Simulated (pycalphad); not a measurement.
Source of the numbers: pycalphad with the COST 507 light-alloy database (1999); pressure 1 atm. These are 1990s assessments: newer ones move some temperatures and phases. Amounts are mole fractions of atoms. Kinetics are ignored, which matters at the lower temperatures.

Task: Give the equilibrium state of Zr-32.9Al (at.%) at 1550 K.

Result: AL3ZR5, fraction 0.729, with 37.5 Al at.%; bcc, fraction 0.271, with 20.5 Al at.%.

Task: Give the equilibrium state of Zr-32.9Al (at.%) at 700 K.

Result: ALZR2, fraction 0.948, with 33.3 Al at.%; ALZR3, fraction 0.052, with 25.0 Al at.%.

Database names, with the compositions (at.%) that they take in these runs: AL3ZR5: Zr 62 Al 38; ALZR2: Zr 67 Al 33; ALZR3: Zr 75 Al 25.
